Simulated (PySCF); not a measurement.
Gas-phase reaction: 4 CF₃ + 2 C₃H₇ (n-propyl) ⇌ 3 CH₂FCF₃ + C₄H₈ (isobutene)

Computed with PySCF (xtb for GFN2) and rigid-rotor harmonic-oscillator thermochemistry at 1 bar. † marks an energy on the PBE0/def2-TZVP geometry and frequencies; other levels use their own. CCSD(T) freezes the core. 6-31G* has spherical d functions here. Open shells (unrestricted): CF₃ (multiplicity 2), C₃H₇ (n-propyl) (multiplicity 2); the rest are closed-shell singlets. GFN2 has no spin-polarisation term. B3LYP is the form with VWN-RPA correlation. No R ln 2 is added for the mirror-image form of C₃H₇ (n-propyl). CCSD(T) isn't extrapolated to the basis-set limit. The harmonic model lacks anharmonicity and excited electronic states, which grow with temperature; levels with a mode under 35 cm⁻¹ are left out. Internal rotation in C₃H₇ (n-propyl), CH₂FCF₃, C₄H₈ (isobutene) is treated as a harmonic vibration of one conformer, which makes the entropy rough. Warning, point group unlike the PBE0 one: C₃H₇ (n-propyl) (GFN2-xTB).

ΔH° and ΔS° at 298 K: B3LYP/6-31G* -992 kJ, -393 J/K; CCSD(T)/def2-SVP† -1027 kJ, -396 J/K; GFN2-xTB -1282 kJ, -393 J/K; HF/6-31G* -737 kJ, -395 J/K.

### Question
With the heat capacities included, give log10 K (1 bar) at 600, 1200, 1600, 1800, 2000 K from B3LYP/6-31G*, CCSD(T)/def2-SVP†, GFN2-xTB, HF/6-31G*.

### Answer
```
T (K)  B3LYP/6-31G*  CCSD(T)/def2-SVP†  GFN2-xTB  HF/6-31G*
-----  ------------  -----------------  --------  ---------
600            65.8               68.6      91.1       43.4
1200           22.8               24.1      35.5       11.4
1600           12.1               13.1      21.8        3.5
1800            8.6                9.5      17.3        0.9
2000            5.8                6.6      13.6       -1.1
```
